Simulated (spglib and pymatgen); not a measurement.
A powder of Cs₂LiBiCl₆ is cubic.

Simulated powder pattern, Co Kα, λ = 1.79026 Å (kinematic, ideal powder, no thermal factors, no anomalous dispersion; the 18 strongest lines at most, above 1 %, up to 2θ = 90°):

| 2θ (°) | I/Imax (%) |
|---|---|
| 16.58 | 49 |
| 27.23 | 100 |
| 32.05 | 35 |
| 33.51 | 19 |
| 38.89 | 60 |
| 42.54 | 18 |
| 48.12 | 46 |
| 51.25 | 13 |
| 56.17 | 41 |
| 58.99 | 13 |
| 63.52 | 21 |
| 67.02 | 5.8 |
| 70.42 | 14 |
| 72.93 | 7.1 |
| 77.04 | 25 |
| 79.47 | 9.5 |
| 83.49 | 6.8 |
| 89.85 | 14 |

Task: Assign Miller indices and find the cell.

Result: With 1/d² = (h² + k² + l²)/a², the values of sin²θ stand in the ratios 3 : 8 : 11 : 12 : 16 : 19 : 24 : 27 : 32 : 35 : 40 : 44 : 48 : 51 : 56 : 59 : 64 : 72. Centring F, a = 10.756 Å, b = 10.756 Å, c = 10.756 Å, α = 90.00°, β = 90.00°, γ = 90.00°. Lines: 16.58° (111), 27.23° (220), 32.05° (311), 33.51° (222), 38.89° (400), 42.54° (331), 48.12° (422), 51.25° (511)+(333), 56.17° (440), 58.99° (531), 63.52° (620), 67.02° (622), 70.42° (444), 72.93° (711)+(551), 77.04° (642), 79.47° (731)+(553), 83.49° (800), 89.85° (822)+(660). The structure behind the pattern has space group Fm-3m (No. 225); the lines alone need not fix it.

Structure: Materials Project mp-1111851, relaxed with DFT. Analysis: spglib and pymatgen, 0.01 Å.
